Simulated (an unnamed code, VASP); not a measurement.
# Ga2SbP in two plane-wave programs, part 2 of 2

Aim: how closely do two programs agree when they are given the same cell, functional and k mesh? The cell is invented: As first built, before any earlier steps moved the atoms: it takes the GaP structure with some of its atoms replaced by other elements, volume scaled by an estimate. It may not be a known or stable phase. The cell comes out of the VASP series on this material, whose earlier steps may have relaxed, scaled or displaced it; both programs get it as it stands.

VASP 6.6.1 and the unnamed code.

So far: The starting structure; the unnamed code: zone-centre phonons, r2SCAN.

## (3) VASP: zone-centre phonons, r2SCAN

Level of this step: r2SCAN; plane waves and PAW (Sb, Ga_d, P); invented cell (VASP).

The same cell, functional, mesh and smearing now go to VASP, with its own data sets and cutoff.

Lines of VASP's logs that name or quote its potential files are left out.

INCAR

```
SYSTEM = Ga2SbP
PREC = Accurate
ENCUT = 400
EDIFF = 1E-08
NELM = 100
ISMEAR = 0
SIGMA = 0.05
LREAL = .FALSE.
ALGO = Normal
METAGGA = R2SCAN
LASPH = .TRUE.
NBANDS = 24
LORBIT = 11
LWAVE = .FALSE.
LCHARG = .FALSE.
KPAR = 2
IBRION = 6
NFREE = 2
POTIM = 0.015
ISIF = 2
NSW = 1
```

POSCAR

```
Ga2SbP
1.0
    2.8960959798     -2.8960508051      0.0009236138
    2.8960959798      2.8960508051      0.0009236138
    0.0004937753      0.0000000000      5.7819809996
Sb Ga P
1 2 1
Direct
    0.5011804053      0.4988195947      0.5000000000
    0.0012711293      0.5003588440      0.7761899576
    0.4996411560      0.9987288707      0.2238100424
    0.9998096703      0.0001903297      0.0000000000
```

KPOINTS

```
Automatic mesh
0
Gamma
5 5 4
0 0 0
```

PAW data sets: Sb, Ga_d and P (PBE family, release 64).

Started as:

```bash
$ mpirun -np 2 vasp_std
```

Numbers of over 12 decimals in the logs are rounded to 6 here.

The log of the run:

```text
[banner, memory and clock lines left out]
running    2 mpi-ranks, on    1 nodes
 distrk:  each k-point on    1 cores,    2 groups
 distr:  one band on    1 cores,    1 groups

 POSCAR found type information on POSCAR SbGaP
 POSCAR found :  3 types and       4 ions
|                                                                             |
|               ----> ADVICE to this user running VASP <----                  |
|                                                                             |
|     You enforced a specific xc type in the INCAR file but a different       |
|     [... a line on the potential file left out ...]
|     I HOPE YOU KNOW WHAT YOU ARE DOING!                                     |
|                                                                             |

 LDA part: xc-table for (None), standard interpolation
 POSCAR, INCAR and KPOINTS ok, starting setup
 FFT: planning ... GRIDC
 FFT: planning ... GRID_SOFT
 FFT: planning ... GRID
 WAVECAR not read
 entering main loop
       N       E                     dE             d eps       ncg     rms          rms(c)
DAV:   1     0.172657610454E+03    0.17266E+03   -0.15099E+04  1600   0.180E+03
DAV:   2    -0.407805380105E+02   -0.21344E+03   -0.20775E+03  1800   0.420E+02
DAV:   3    -0.622465965063E+02   -0.21466E+02   -0.21375E+02  1920   0.111E+02
DAV:   4    -0.627973787211E+02   -0.55078E+00   -0.55030E+00  1928   0.203E+01
DAV:   5    -0.628109449100E+02   -0.13566E-01   -0.13564E-01  2024   0.280E+00    0.545E+00
DAV:   6    -0.587028274529E+02    0.41081E+01   -0.10611E+00  2080   0.146E+01    0.361E+00
DAV:   7    -0.587021002537E+02    0.72720E-03   -0.37602E-01  1928   0.453E+00    0.160E+00
DAV:   8    -0.587072000823E+02   -0.50998E-02   -0.25149E-02  2032   0.136E+00    0.537E-01
DAV:   9    -0.587069317545E+02    0.26833E-03   -0.69740E-03  1880   0.637E-01    0.620E-02
DAV:  10    -0.587069074443E+02    0.24310E-04   -0.74433E-04  2056   0.190E-01    0.474E-02
DAV:  11    -0.587069127747E+02   -0.53304E-05   -0.87844E-05  1936   0.593E-02    0.157E-02
DAV:  12    -0.587069104126E+02    0.23620E-05   -0.55445E-06  2032   0.168E-02    0.709E-03
DAV:  13    -0.587069095316E+02    0.88105E-06   -0.24108E-06  1816   0.116E-02    0.211E-03
DAV:  14    -0.587069099723E+02   -0.44073E-06   -0.18180E-07  2032   0.460E-03    0.712E-04
DAV:  15    -0.587069102102E+02   -0.23788E-06   -0.41363E-08  1680   0.174E-03    0.366E-04
DAV:  16    -0.587069103851E+02   -0.17492E-06   -0.67690E-09  1336   0.830E-04    0.153E-04
DAV:  17    -0.587069104253E+02   -0.40169E-07   -0.11832E-09  1088   0.351E-04    0.608E-05
DAV:  18    -0.587069104172E+02    0.81245E-08   -0.35803E-10  1096   0.169E-04
   1 F= -.58706910E+02 E0= -.58706910E+02  d E =-.962328E-13
[... from here on, the cycles between the ionic steps are left out ...]
   2 F= -.58705805E+02 E0= -.58705805E+02  d E =-.955897E-13
   3 F= -.58705805E+02 E0= -.58705805E+02  d E =-.955827E-13
  11 F= -.58706052E+02 E0= -.58706052E+02  d E =-.996173E-13
  12 F= -.58705731E+02 E0= -.58705731E+02  d E =-.122367E-10
  13 F= -.58705594E+02 E0= -.58705594E+02  d E =-.290059E-13
  14 F= -.58705947E+02 E0= -.58705947E+02  d E =-.904663E-13
  15 F= -.58705947E+02 E0= -.58705947E+02  d E =-.904977E-13
  16 F= -.58705824E+02 E0= -.58705824E+02  d E =-.829477E-13
  17 F= -.58706070E+02 E0= -.58706070E+02  d E =-.982122E-13
  18 F= -.58705744E+02 E0= -.58705744E+02  d E =-.225480E-12
 Finite differences progress:
  Degree of freedom:   9/  9
  Displacement:        1/  2
  Total:              17/ 18
 bond charge predicted
       N       E                     dE             d eps       ncg     rms          rms(c)
DAV:   1    -0.587024854331E+02    0.32581E-02   -0.28133E-01  3064   0.190E+00    0.153E-01
DAV:   2    -0.587056225842E+02   -0.31372E-02   -0.22885E-02  2968   0.743E-01    0.730E-02
DAV:   3    -0.587057056434E+02   -0.83059E-04   -0.61457E-04  3256   0.153E-01    0.412E-02
DAV:   4    -0.587057399709E+02   -0.34327E-04   -0.12877E-04  2976   0.132E-01    0.134E-02
DAV:   5    -0.587057428875E+02   -0.29166E-05   -0.26865E-05  2800   0.697E-02    0.751E-03
DAV:   6    -0.587057435406E+02   -0.65307E-06   -0.27697E-06  3248   0.227E-02    0.434E-03
DAV:   7    -0.587057435481E+02   -0.75242E-08   -0.60225E-07  2792   0.142E-02    0.104E-03
DAV:   8    -0.587057435596E+02   -0.11544E-07   -0.15851E-07  3168   0.955E-03    0.308E-04
DAV:   9    -0.587057435577E+02    0.19827E-08   -0.29900E-08  2360   0.230E-03
  19 F= -.58705744E+02 E0= -.58705744E+02  d E =-.225457E-12
 Finite differences progress:
  Degree of freedom:   9/  9
  Displacement:        2/  2
  Total:              18/ 18
```

Parts of OUTCAR (step 3):

```text
ion  position               nearest neighbor table
   1  0.501  0.499  0.500-   2 2.60   3 2.60   2 2.60   3 2.60
   2  0.001  0.500  0.776-   4 2.42   4 2.42   1 2.60   1 2.60
   3  0.500  0.999  0.224-   4 2.42   4 2.42   1 2.60   1 2.60
   4  1.000  0.000  0.000-   2 2.42   3 2.42   2 2.42   3 2.42

  LATTYP: Found a base centered monoclinic cell.
 ALAT       =     5.7921922542
 B/A-ratio  =     0.9999843507
 C/A-ratio  =     0.9982370693
 COS(beta)  =    -0.0004043158

 Subroutine GETGRP returns: Found  2 space group operations
 (whereof  2 operations were pure point group operations)

The static configuration has the point symmetry C_2 .

 Found     33 irreducible k-points:

   k-points           NKPTS =     33   k-points in BZ     NKDIM =     33   number of bands    NBANDS=     24

   dimension x,y,z NGX =    28 NGY =   28 NGZ =   40
   dimension x,y,z NGXF=    56 NGYF=   56 NGZF=   80

   ENCUT  =  400.0 eV  29.40 Ry    5.42 a.u.   6.68  6.68  9.43*2*pi/ulx,y,z

   NELECT =      36.0000    total number of electrons

 k-points in reciprocal lattice and weights: Automatic mesh
   0.00000000  0.00000000  0.00000000       0.010
   0.20000000  0.00000000  0.00000000       0.040
   0.40000000  0.00000000  0.00000000       0.040
   0.20000000  0.20000000  0.00000000       0.020
   0.40000000  0.20000000  0.00000000       0.040
  -0.40000000  0.20000000 -0.00000000       0.040
  -0.20000000  0.20000000  0.00000000       0.020
   0.40000000  0.40000000  0.00000000       0.020
  -0.40000000  0.40000000  0.00000000       0.020
[...]
0.40000000  0.40000000  0.50000000       0.020
  -0.40000000  0.40000000  0.50000000       0.020

 average (electrostatic) potential at core
       1 -92.3117       2 -70.3698       3 -70.3569       4 -86.8409

 E-fermi :   5.0969

 k-point     1 :       0.0000    0.0000    0.0000
  band No.  band energies     occupation
    ...
     14       1.6624      2.00000
     15       1.7003      2.00000
     16       4.6156      2.00000
     17       4.8333      2.00000
     18       4.8653      2.00000
     19       5.3308      0.00000
     20       6.0148      0.00000
     21       6.9465      0.00000
     22       8.2192      0.00000
     23       8.2475      0.00000
    ...

 k-point     2 :       0.2000    0.0000    0.0000
  band No.  band energies     occupation
    ...
     14       0.7837      2.00000
     15       1.8968      2.00000
     16       2.5243      2.00000
     17       3.6673      2.00000
     18       4.6839      2.00000
     19       6.0436      0.00000
     20       7.3338      0.00000
     21       8.1099      0.00000
     22       8.5562      0.00000
     23       8.6113      0.00000
    ...

 k-point     3 :       0.4000    0.0000    0.0000
  band No.  band energies     occupation
    ...
     14      -0.0916      2.00000
     15       0.8411      2.00000
     16       1.9710      2.00000
     17       2.4159      2.00000
     18       4.2540      2.00000
     19       6.5814      0.00000
     20       8.0875      0.00000
     21       9.4677      0.00000
     22       9.4953      0.00000
     23       9.7945      0.00000
    ...

  Total        0.0072174      0.0075907      0.0215275      0.0839238      0.0005520     -0.0075113
  in kB        0.1192250      0.1253908      0.3556141      1.3863414      0.0091186     -0.1240796
  external PRESSURE =       0.2000766 kB  Pullay stress =       0.0000000 kB

  energy-cutoff  :      400.00
  volume of cell :       96.99
      direct lattice vectors                 reciprocal lattice vectors
     2.896095980 -2.896050805  0.000923614     0.172646217 -0.172648905 -0.000014744
     2.896095980  2.896050805  0.000923614     0.172646217  0.172648905 -0.000014744
     0.000493775  0.000000000  5.781981000    -0.000055157  0.000000000  0.172951109

 POSITION                                       TOTAL-FORCE (eV/Angst)
 -----------------------------------------------------------------------------------
      2.89634     -0.00684      2.89191         0.000031      0.002010     -0.029394
      1.45315      1.44538      4.48838        -0.003933      0.001960     -0.058191
      4.33953      1.44538      1.29545         0.004090      0.002686     -0.068037
      2.89610     -2.89495     -0.01408        -0.000188     -0.006656      0.155622
 -----------------------------------------------------------------------------------
    total drift:                               -0.000143     -0.005959     -0.000297

  FREE ENERGIE OF THE ION-ELECTRON SYSTEM (eV)
  ---------------------------------------------------
  free  energy   TOTEN  =       -58.7057435577 eV

  energy  without entropy=      -58.7057435577  energy(sigma->0) =      -58.70574356

 Eigenvectors and eigenvalues of the dynamical matrix
 ----------------------------------------------------

   1 f  =    9.843134 THz    61.846235 2PiTHz  328.331611 cm-1    40.707913 meV
             X         Y         Z           dx          dy          dz
      2.896343 -0.006837  2.891914    -0.003408    0.000000    0.015330
      1.453152  1.445383  4.488379     0.009220   -0.002097   -0.308847
      4.339534  1.445383  1.295449     0.009220    0.002097   -0.308847
      2.896096 -2.894948  0.000924    -0.017741    0.000000    0.899159

   2 f  =    9.433862 THz    59.274706 2PiTHz  314.679780 cm-1    39.015303 meV
             X         Y         Z           dx          dy          dz
      2.896343 -0.006837  2.891914     0.000000    0.033560   -0.000000
      1.453152  1.445383  4.488379    -0.181238   -0.305373   -0.006728
      4.339534  1.445383  1.295449     0.181238   -0.305373    0.006728
      2.896096 -2.894948  0.000924     0.000000    0.864051    0.000000

   3 f  =    9.428947 THz    59.243818 2PiTHz  314.515801 cm-1    38.994972 meV
             X         Y         Z           dx          dy          dz
      2.896343 -0.006837  2.891914     0.033001   -0.000000   -0.000730
      1.453152  1.445383  4.488379    -0.304572   -0.182090   -0.005072
      4.339534  1.445383  1.295449    -0.304572    0.182090   -0.005072
      2.896096 -2.894948  0.000924     0.864090   -0.000000    0.019100

   4 f  =    6.962181 THz    43.744673 2PiTHz  232.233357 cm-1    28.793254 meV
             X         Y         Z           dx          dy          dz
      2.896343 -0.006837  2.891914    -0.000000    0.607439    0.000000
      1.453152  1.445383  4.488379     0.390043   -0.355813   -0.173938
      4.339534  1.445383  1.295449    -0.390043   -0.355813    0.173938
      2.896096 -2.894948  0.000924     0.000000   -0.114178   -0.000000

   5 f  =    6.952674 THz    43.684939 2PiTHz  231.916239 cm-1    28.753936 meV
             X         Y         Z           dx          dy          dz
      2.896343 -0.006837  2.891914    -0.627228   -0.000000    0.029151
      1.453152  1.445383  4.488379     0.367129   -0.401458   -0.015027
      4.339534  1.445383  1.295449     0.367129    0.401458   -0.015027
      2.896096 -2.894948  0.000924     0.113863    0.000000   -0.020353

   6 f  =    6.779013 THz    42.593795 2PiTHz  226.123533 cm-1    28.035732 meV
             X         Y         Z           dx          dy          dz
      2.896343 -0.006837  2.891914    -0.000000   -0.160644    0.000000
      1.453152  1.445383  4.488379    -0.092842    0.092579   -0.685320
      4.339534  1.445383  1.295449     0.092842    0.092579    0.685320
      2.896096 -2.894948  0.000924     0.000000    0.022057   -0.000000

   7 f  =    6.391419 THz    40.158471 2PiTHz  213.194796 cm-1    26.432774 meV
             X         Y         Z           dx          dy          dz
      2.896343 -0.006837  2.891914    -0.030055    0.000000   -0.763664
      1.453152  1.445383  4.488379     0.016028   -0.011436    0.406219
      4.339534  1.445383  1.295449     0.016028    0.011436    0.406219
      2.896096 -2.894948  0.000924     0.005303   -0.000000    0.291689

   8 f  =    1.992557 THz    12.519607 2PiTHz   66.464558 cm-1     8.240551 meV
             X         Y         Z           dx          dy          dz
      2.896343 -0.006837  2.891914     0.412312    0.000000   -0.021134
      1.453152  1.445383  4.488379    -0.191526   -0.551873   -0.006860
      4.339534  1.445383  1.295449    -0.191526    0.551873   -0.006860
      2.896096 -2.894948  0.000924    -0.383256   -0.000000   -0.008997

   9 f  =    1.965716 THz    12.350960 2PiTHz   65.569237 cm-1     8.129546 meV
             X         Y         Z           dx          dy          dz
      2.896343 -0.006837  2.891914     0.000000   -0.410054   -0.000000
      1.453152  1.445383  4.488379     0.552778    0.191834    0.005260
      4.339534  1.445383  1.295449    -0.552778    0.191834   -0.005260
      2.896096 -2.894948  0.000924    -0.000000    0.383499   -0.000000

  10 f/i=    0.016811 THz     0.105628 2PiTHz    0.560761 cm-1     0.069525 meV
             X         Y         Z           dx          dy          dz
      2.896343 -0.006837  2.891914    -0.237853   -0.000000    0.598734
      1.453152  1.445383  4.488379    -0.183584   -0.002291    0.453597
      4.339534  1.445383  1.295449    -0.183584    0.002291    0.453597
      2.896096 -2.894948  0.000924    -0.122141   -0.000000    0.301842

  11 f/i=    0.122426 THz     0.769224 2PiTHz    4.083687 cm-1     0.506312 meV
             X         Y         Z           dx          dy          dz
      2.896343 -0.006837  2.891914    -0.000000    0.660258   -0.000000
      1.453152  1.445383  4.488379    -0.028914    0.484534   -0.003109
      4.339534  1.445383  1.295449     0.028914    0.484534    0.003109
      2.896096 -2.894948  0.000924    -0.000000    0.304666   -0.000000

  12 f/i=    0.131546 THz     0.826529 2PiTHz    4.387908 cm-1     0.544031 meV
             X         Y         Z           dx          dy          dz
      2.896343 -0.006837  2.891914     0.614822    0.000000    0.238334
      1.453152  1.445383  4.488379     0.449138   -0.031145    0.183169
      4.339534  1.445383  1.295449     0.449138    0.031145    0.183169
      2.896096 -2.894948  0.000924     0.279708    0.000000    0.120261

 ELASTIC MODULI CONTR FROM IONIC RELAXATION (kBar)
 Direction    XX          YY          ZZ          XY          YZ          ZX
 --------------------------------------------------------------------------------
 XX          -4.5957     -4.6635     -5.0588      0.0000     -0.0000     -0.7197
 YY          -4.6635     -5.0885     -5.3437     -0.0000     -0.0000      3.3183
 ZZ          -5.0588     -5.3437     -5.7022     -0.0000     -0.0000      0.4415
 XY          -0.0000     -0.0000     -0.0000   -177.7175      1.8774     -0.0000
 YZ          -0.0000     -0.0000     -0.0000      1.8774   -194.9833      0.0000
 ZX          -0.7197      3.3183      0.4415     -0.0000      0.0000   -194.8537
 --------------------------------------------------------------------------------

 total charge
# of ion       s       p       d       tot
------------------------------------------
    1        1.097   1.426   0.031   2.554
    2        0.848   0.798   9.988  11.634
    3        0.848   0.798   9.988  11.634
    4        1.016   1.477   0.000   2.492
--------------------------------------------------
tot          3.808   4.499  20.006  28.313

[... 3 further parts left out ...]
```

CONTCAR:

```
Ga2SbP
   1.00000000000000
     2.8960959798000001   -2.8960508050999998    0.0009236138000000
     2.8960959798000001    2.8960508050999998    0.0009236138000000
     0.0004937753000000    0.0000000000000000    5.7819809996000000
  Sb              Ga              P
     1     2     1
Direct
     0.5011804052999977    0.4988195947000023    0.5000000000000000
     0.0012711293000010    0.5003588439999973    0.7761899576000033
     0.4996411560000027    0.9987288706999990    0.2238100423999967
     0.9998098914571740    0.0001905508571678   -0.0025942666379508
```

The last energy, forces, stress and levels in OUTCAR belong to the last displaced cell, not to the cell of POSCAR.

## (4) Side by side

Known differences besides the PAW data sets themselves: VASP keeps PBE cores, the unnamed code makes them for the functional; the data sets hold 46 valence electrons in the unnamed code (default PAW (the set named soft_2) files) and 36 in VASP; the cutoff is 500 eV in the unnamed code and 400 eV in VASP; VASP uses finite displacements, the unnamed code perturbation theory. Total energies have different zeros and are not compared.

Compared:

```csv
quantity,unnamed code,VASP,difference
mode 4 (cm⁻¹),75.4,65.6,+14.99 %
mode 5 (cm⁻¹),75.4,66.5,+13.44 %
mode 6 (cm⁻¹),212.4,213.2,-0.36 %
mode 7 (cm⁻¹),226.4,226.1,+0.13 %
mode 8 (cm⁻¹),233.9,231.9,+0.85 %
mode 9 (cm⁻¹),233.9,232.2,+0.72 %
mode 10 (cm⁻¹),315.1,314.5,+0.19 %
mode 11 (cm⁻¹),315.1,314.7,+0.14 %
mode 12 (cm⁻¹),328.0,328.3,-0.11 %
```

## (5) What moves the difference

The difference is large enough to ask for its cause, so further runs change the set-up of one program at a time, as the table lists.

```csv
run,difference in mode 4 (%)
as above,15
"cores kept as stored, as VASP does",15
```

The further unnamed-code run took 2 min on 4 threads of Intel Xeon 6975P-C (Granite Rapids), shared host.

## (6) Summary of results

* difference in mode 4 (zone-centre phonons, r2SCAN): 15 %

In words: The difference in mode 4 is 15 % (zone-centre phonons, r2SCAN), beyond the 3 % picked in this series as the mark of a large difference. For zone-centre phonons, r2SCAN: no further run halves the difference in mode 4; only the unnamed code's side was varied. 2 further runs on this material are not shown. Differences of this kind measure data sets and numerical settings, not the functional's error against experiment.

[Lines on the potential files, build, host, timing and source positions are cut from VASP's logs without a mark.]

[Logs are printed without paths, hosts, clocks, repeated set-up lines and the standing remarks that a program may print on its own settings, such as how far it seeks lower states.]

[Hosts, paths, dates, database ids (printed as entryN), source tags and the programs' standing remarks are cut or masked in the printed files.]
